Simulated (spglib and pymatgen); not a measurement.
Total pair distribution g(r) of the ideal crystal, all pairs weighted alike, broadened by a Gaussian of σ = 0.08 Å:

| r (Å) | g(r) |
|---|---|
| 2.2 | 0.00 |
| 2.3 | 0.03 |
| 2.4 | 0.59 |
| 2.5 | 2.32 |
| 2.6 | 2.31 |
| 2.7 | 0.72 |
| 2.8 | 0.31 |
| 2.9 | 2.19 |
| 3.0 | 4.57 |
| 3.1 | 2.64 |
| 3.2 | 1.08 |
| 3.3 | 1.19 |
| 3.4 | 1.22 |
| 3.5 | 0.73 |
| 3.6 | 0.66 |
| 3.7 | 0.34 |
| 3.8 | 0.12 |
| 3.9 | 0.31 |
| 4.0 | 0.42 |
| 4.1 | 0.37 |
| 4.2 | 0.59 |
| 4.3 | 1.45 |
| 4.4 | 1.46 |
| 4.5 | 0.87 |
| 4.6 | 0.48 |
| 4.7 | 0.38 |
| 4.8 | 0.54 |
| 4.9 | 0.82 |
| 5.0 | 1.46 |
| 5.1 | 1.71 |
| 5.2 | 1.46 |
| 5.3 | 1.41 |
| 5.4 | 1.43 |
| 5.5 | 1.90 |
| 5.6 | 1.51 |
| 5.7 | 0.43 |
| 5.8 | 0.23 |
| 5.9 | 0.69 |
| 6.0 | 0.93 |

Task: Pick the candidate that matches the pair distribution.
(A) LaGe3Rh, I4mm (No. 107), a = b = 4.4322 Å, c = 10.1013 Å, α = β = γ = 90.00°
(B) EuGe3Rh, I4mm (No. 107), a = b = 4.4098 Å, c = 10.0700 Å, α = β = γ = 90.00°
(C) DyGeRh, Pnma (No. 62), a = 6.9115 Å, b = 4.2988 Å, c = 7.5050 Å, α = β = γ = 90.00°
(D) DyBRh3, Pm-3m (No. 221), a = b = c = 4.1730 Å, α = β = γ = 90.00°

Result: C, DyGeRh, Pnma (No. 62), a = 6.9115 Å, b = 4.2988 Å, c = 7.5050 Å, α = β = γ = 90.00°

Other candidates: LaGe3Rh, DFT-relaxed, Materials Project mp-13123; EuGe3Rh, DFT-relaxed, Materials Project mp-1069658; DyBRh3, DFT-relaxed, Materials Project mp-3183.

Structure: Materials Project mp-9529, relaxed with DFT. (spglib and pymatgen; tolerance 0.01 Å.)
